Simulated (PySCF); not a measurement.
Gas-phase reaction: 3 SnH2Cl2 = 2 SnCl3 + 2 H2 + SnH2

Method: PySCF energies plus ideal-gas RRHO corrections (1 bar). † marks an energy on the PBE0/def2-TZVP geometry and frequencies. MP2 and CCSD(T) freeze the core. Open shells (unrestricted): SnCl3 (multiplicity 2); the rest are closed-shell singlets. Sn: scalar-relativistic def2 core potential, no spin-orbit coupling. SnH2Cl2, SnCl3, SnH2: computed as isolated molecules; such fragments, hydroxides, amides, oligomers or adducts are transient or little studied in the gas. MP2 isn't extrapolated to the basis-set limit. CCSD(T) isn't extrapolated to the basis-set limit.

| level | ΔH°(298 K), kJ |
|---|---|
| BLYP/def2-TZVP† | (withheld) |
| CCSD(T)/def2-SVP† | (withheld) |
| HF/def2-TZVP† | (withheld) |
| MP2/def2-SVP† | 266 |
| PBE0/def2-QZVP† | (withheld) |
| PBE0/def2-SVP† | 242 |
| ωB97M-V/def2-TZVP† | 251 |
| ωB97X-V/def2-TZVP† | 278 |

Fill in the missing entries.


- BLYP/def2-TZVP†, ΔH°(298 K), kJ: 138
- CCSD(T)/def2-SVP†, ΔH°(298 K), kJ: 254
- HF/def2-TZVP†, ΔH°(298 K), kJ: 227
- PBE0/def2-QZVP†, ΔH°(298 K), kJ: 239
